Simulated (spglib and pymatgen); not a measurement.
# EuCl$_{2}$ in Pnma

Space group Pnma (No. 62); a = 7.4967 Å, b = 4.5153 Å, c = 8.9772 Å, α = β = γ = 90.00°

```csv
atom,site,symmetry,x,y,z
Eu,4c,.m.,0.2463,0.2500,0.8894
Cl,4c,.m.,0.0191,0.2500,0.1633
Cl,4c,.m.,0.1419,0.2500,0.5758
```

Do the factor-group analysis of the Γ-point phonons.

Point group mmm, 12 atoms in the primitive cell, 36 modes. Γ = 6Ag + 3B1g + 6B2g + 3B3g + 3Au + 6B1u + 3B2u + 6B3u. Acoustic: B1u + B2u + B3u. IR active: 5B1u + 2B2u + 5B3u. Raman active: 6Ag + 3B1g + 6B2g + 3B3g. Silent: 3Au. (Labels as in phonopy's character tables, standard setting.)

The structure is the DFT-relaxed one (GGA, GGA+U or r2SCAN) of Materials Project entry mp-22887. Analysis: spglib and pymatgen, 0.01 Å.
